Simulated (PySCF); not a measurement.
Gas-phase reaction: 3 GeH2Cl2 → 2 GeHCl3 + GeH2 + 2 H

Energies from PySCF, thermal terms from the rigid-rotor harmonic-oscillator model, ideal gas at 1 bar. † marks an energy on the PBE0/def2-TZVP geometry and frequencies; other levels use their own. CCSD(T) freezes the core. 6-31G* has spherical d functions here. Open shells (unrestricted): H (multiplicity 2); the rest are closed-shell singlets. B3LYP is the form with VWN-RPA correlation. Ge: all electrons, no relativistic terms. GeH2: computed as isolated molecules; such fragments, hydroxides, amides, oligomers or adducts are transient or little studied in the gas. CCSD(T) isn't extrapolated to the basis-set limit; its ΔH°(298 K) is 581.2 kJ in def2-SVP and 609.1 kJ in def2-TZVPP. The harmonic model lacks anharmonicity and excited electronic states, which grow with temperature; levels with a mode under 35 cm⁻¹ are left out.

ΔH° and ΔS° at 298 K: B3LYP/6-31G* 595 kJ, 206 J/K; B3LYP/def2-TZVP† 599 kJ, 206 J/K; BLYP/def2-TZVP† 579 kJ, 206 J/K; CCSD(T)/def2-SVP† 581 kJ, 206 J/K.

With the heat capacities included, give log10 K (1 bar) at 500, 600, 1200, 1400, 1600 K from B3LYP/6-31G*, B3LYP/def2-TZVP†, BLYP/def2-TZVP†, CCSD(T)/def2-SVP†.


| T (K) | B3LYP/6-31G* | B3LYP/def2-TZVP† | BLYP/def2-TZVP† | CCSD(T)/def2-SVP† |
|---|---|---|---|---|
| 500 | -51.1 | -51.6 | -49.5 | -49.8 |
| 600 | -40.7 | -41.0 | -39.3 | -39.5 |
| 1200 | -14.3 | -14.5 | -13.6 | -13.7 |
| 1400 | -10.6 | -10.7 | -9.9 | -10.1 |
| 1600 | -7.7 | -7.9 | -7.2 | -7.3 |
